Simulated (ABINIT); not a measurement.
A self-consistent single point of YSI (P1, 3 atoms in the cell) with ABINIT

Method: PBEsol, norm-conserving pseudopotentials (PseudoDojo nc-sr-04 PBEsol standard) (plane waves; ABINIT).

This input was run:

```
# YSI, PseudoDojo nc-sr-04 PBEsol standard
pp_dirpath "./"
pseudos "Y.upf, S.upf, I.upf"
acell 3*1.0
rprim
         8.5864052842    0.0000000000    0.0000000000
        -4.2932026421    7.4360458442    0.0000000000
         0.0000000000    0.0000000000    9.7180677740
natom 3
ntypat 3
znucl 39 16 53
typat 1 2 3
xcart
         0.0034964002    0.0315782626    0.0562855381
         0.0098303599    2.6304476363    5.1413663511
         2.2585382399    1.2729601010    2.5162181108
      Angstrom
ecut 980 eV
ixc -116133
occopt 3
tsmear 0.00073499
nband 17
kptopt 1
ngkpt 4 4 4
nshiftk 1
shiftk 0 0 0
nstep 50
tolvrs 1.0e-10
prtwf 0
prtden 0
enunit 2
```

Log, with long lists cut:

```
 Symmetries : space group P1 (#  1); Bravais aP (primitive triclinic)

 -outvars: echo values of preprocessed input variables --------
            acell      1.0000000000E+00  1.0000000000E+00  1.0000000000E+00 Bohr
             ecut      3.60143389E+01 Hartree
           enunit           2
              ixc     -116133
         kptrlatt        4    0    0      0    4    0      0    0    4
          kptrlen      3.43456211E+01
            natom           3
            nband          17
            ngfft          48      48      54
             nkpt          36
            nstep          50
             nsym           1
           ntypat           3
           occopt           3
            rprim      8.5864052842E+00  0.0000000000E+00  0.0000000000E+00
                      -4.2932026421E+00  7.4360458442E+00  0.0000000000E+00
                       0.0000000000E+00  0.0000000000E+00  9.7180677740E+00
          spgroup           1
           tolvrs      1.00000000E-10
           tsmear      7.34990000E-04 Hartree
            typat      1  2  3
             xred      4.7820000069E-03  8.0250000224E-03  1.0945000048E-02
                       3.3640200148E-01  6.6847700292E-01  9.9976400436E-01
                       6.5881600288E-01  3.2349800141E-01  4.8929100214E-01
            znucl       39.00000   16.00000   53.00000

== DATASET  1 ==================================================================

 Real(R)+Recip(G) space primitive vectors, cartesian coordinates (Bohr,Bohr^-1):
 R(1)=  8.5864053  0.0000000  0.0000000  G(1)=  0.1164632  0.0672400  0.0000000
 R(2)= -4.2932026  7.4360458  0.0000000  G(2)=  0.0000000  0.1344801  0.0000000
 R(3)=  0.0000000  0.0000000  9.7180678  G(3)=  0.0000000  0.0000000  0.1029011
 Unit cell volume ucvol=  6.2048797E+02 bohr^3
 Angles (23,13,12)=  9.00000000E+01  9.00000000E+01  1.19999998E+02 degrees

 getcut: wavevector=  0.0000  0.0000  0.0000  ngfft=  48  48  54
         ecut(hartree)=     36.014   => boxcut(ratio)=   2.05689

12 -116133 2 -1 1746                          pspcod,pspxc,lmax,lloc,mmax
     nproj     2     2     2     0

12 -116133 2 -1 1146                          pspcod,pspxc,lmax,lloc,mmax
     nproj     2     2     2     0

12 -116133 3 -1 1182                          pspcod,pspxc,lmax,lloc,mmax
     nproj     2     2     2     2

   1.08228305E+03                                ecore*ucvol(ha*bohr**3)

_setup2: Arith. and geom. avg. npw (full set) are    6404.484    6404.469

--- !BeginCycle
solver: {iscf: 7, nstep: 50, nline: 4, wfoptalg: 0, }
tolerances: {tolvrs: 1.00E-10, }
...

     iter   Etot(hartree)      deltaE(h)  residm     vres2
 ETOT  1  -64.831696560662    -6.483E+01 4.206E-02 5.258E+02
 ETOT  2  -64.898268914898    -6.657E-02 4.234E-02 1.134E+02
 ETOT  3  -64.915322991155    -1.705E-02 1.879E-02 4.929E+00
 ETOT  4  -64.915693608626    -3.706E-04 4.506E-03 2.314E-01
 ETOT  5  -64.915703238469    -9.630E-06 1.502E-03 2.002E-02
 ETOT  6  -64.915704187227    -9.488E-07 1.479E-03 7.145E-04
 ETOT  7  -64.915704217464    -3.024E-08 2.707E-04 6.141E-05
 ETOT  8  -64.915704221560    -4.096E-09 4.564E-04 4.665E-06
 ETOT  9  -64.915704221786    -2.259E-10 1.985E-04 3.991E-07
 ETOT 10  -64.915704221809    -2.335E-11 1.343E-04 7.654E-09
 ETOT 11  -64.915704221810    -3.979E-13 1.356E-04 5.028E-10
 ETOT 12  -64.915704221810    -6.821E-13 8.892E-05 2.333E-11

 At SCF step   12       vres2   =  2.33E-11 < tolvrs=  1.00E-10 =>converged.

 Cartesian components of stress tensor (hartree/bohr^3)
  sigma(1 1)=  1.14769021E-04  sigma(3 2)= -5.90630448E-07
  sigma(2 2)=  7.29589442E-05  sigma(3 1)= -7.69647787E-07
  sigma(3 3)=  7.18311781E-05  sigma(2 1)=  9.55940147E-07

 ----iterations are completed or convergence reached----

 reduced coordinates (array xred) for    3 atoms
       0.004782000007      0.008025000022      0.010945000048
       0.336402001479      0.668477002920      0.999764004364
       0.658816002877      0.323498001408      0.489291002141
 cartesian forces (eV/Angstrom) at end:
    1      0.05059013386681    -0.12637674864303     0.19746050154815
    2     -0.07671062428064     0.08963305235202    -0.16476922154211
    3      0.02612049041382     0.03674369629101    -0.03269128000604
 frms,max,avg= 1.0629607E-01 1.9746050E-01  -7.964E-08 -8.016E-09 -1.586E-07 e/A
 length scales=  1.000000000000  1.000000000000  1.000000000000 bohr
              =  0.529177208590  0.529177208590  0.529177208590 angstroms
 Fermi (or HOMO) energy (hartree) =   0.18280   Average Vxc (hartree)=  -0.33835
 Eigenvalues (hartree) for nkpt=  36  k points:
 kpt#   1, nband= 17, wtk=  0.01563, kpt=  0.0000  0.0000  0.0000 (reduced coord)
  -1.42181   -0.68927   -0.68442   -0.68436   -0.31276   -0.26025    0.03163    0.03430
   0.03544    0.11438    0.11863    0.16265    0.20731    0.24777    0.24912    0.26185
   0.36052
      occupation numbers for kpt#   1
   2.00000    2.00000    2.00000    2.00000    2.00000    2.00000    2.00000    2.00000
   2.00000    2.00000    2.00000    2.00000    0.00000    0.00000    0.00000    0.00000
   0.00000
 prteigrs : prtvol=0 or 1, do not print more k-points.

 Fermi (or HOMO) energy (eV) =   4.97433   Average Vxc (eV)=  -9.20685
 Eigenvalues (   eV  ) for nkpt=  36  k points:
 kpt#   1, nband= 17, wtk=  0.01563, kpt=  0.0000  0.0000  0.0000 (reduced coord)
 -38.68930  -18.75601  -18.62406  -18.62248   -8.51060   -7.08168    0.86064    0.93338
   0.96428    3.11235    3.22804    4.42604    5.64132    6.74223    6.77880    7.12530
   9.81019
 prteigrs : prtvol=0 or 1, do not print more k-points.

--- !EnergyTerms
comment             : Components of total free energy in Hartree
kinetic             :  1.84497065543910E+01
hartree             :  1.14408633121549E+01
xc                  : -1.50158427408343E+01
Ewald energy        : -4.61988231334869E+01
psp_core            :  1.74424501034617E+00
local_psp           : -4.30813674866730E+01
non_local_psp       :  7.74551426229175E+00
internal            : -6.49157042218104E+01
'-kT*entropy'       :  8.52674829010555E-18
total_energy        : -6.49157042218104E+01
total_energy_eV     : -1.76644614612191E+03
band_energy         : -7.24949585666173E+00
...

-Cartesian components of stress tensor (GPa)         [Pressure= -2.5455E+00 GPa]
- sigma(1 1)=  3.37662061E+00  sigma(3 2)= -1.73769448E-02
- sigma(2 2)=  2.14652589E+00  sigma(3 1)= -2.26438159E-02
- sigma(3 3)=  2.11334587E+00  sigma(2 1)=  2.81247254E-02

 Calculation completed.
```

The run converged in 12 iterations.

The starting cell comes from a database of computed structures (which also holds hypothetical and non-ambient phases and stackings), without a prior relaxation at this level. Its atoms were displaced at random from the sites of space group no. 187.

Cost on one core of a shared machine: roughly 2 min.
